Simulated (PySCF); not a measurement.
Gas-phase reaction: 2 GaH(CH3)2 + 4 C2H3 (vinyl) ⇌ Ga2H6 + 4 C3H5 (allyl)

Energies from PySCF, thermal terms from the rigid-rotor harmonic-oscillator model, ideal gas at 1 bar. S°(298 K) at PBE0/def2-TZVP differs from the NASA 1993 table for C3H5 (allyl) (-17 J/mol/K); whether the harmonic model or the table's entry is off was not settled. † marks an energy on the PBE0/def2-TZVP geometry and frequencies; other levels use their own. 6-31G* has spherical d functions here. Open shells (unrestricted): C2H3 (vinyl) (multiplicity 2), C3H5 (allyl) (multiplicity 2); the rest are closed-shell singlets. B3LYP is the form with VWN-RPA correlation. Ga: all electrons, no relativistic terms. Methyl groups turn as free rotors in GaH(CH3)2. GaH(CH3)2, Ga2H6: computed as isolated molecules; such fragments, hydroxides, amides, oligomers or adducts are transient or little studied in the gas. The harmonic model lacks anharmonicity and excited electronic states, which grow with temperature; levels with a mode under 35 cm⁻¹ are left out.

```tsv
level	ΔE electronic, kJ	ΔH°(298 K), kJ	ΔS°(298 K), J/K	ΔG°(800 K), kJ
B3LYP/6-31G*	-448	-446	-244	-253
B3LYP/def2-TZVP†	-434	-428	-246	-232
BLYP/def2-TZVP†	-420	-414	-246	-218
M06-2X/def2-TZVP†	-392	-385	-246	-189
PBE/def2-SVP	-483	-473	-247	-276
PBE0/def2-QZVP†	-449	-442	-246	-246
PBE0/def2-SVP†	-482	-476	-246	-280
LDA/def2-TZVP†	-522	-515	-246	-319
```
ΔH° is lowest at LDA/def2-TZVP† and highest at M06-2X/def2-TZVP†. No reference value is set beside these.
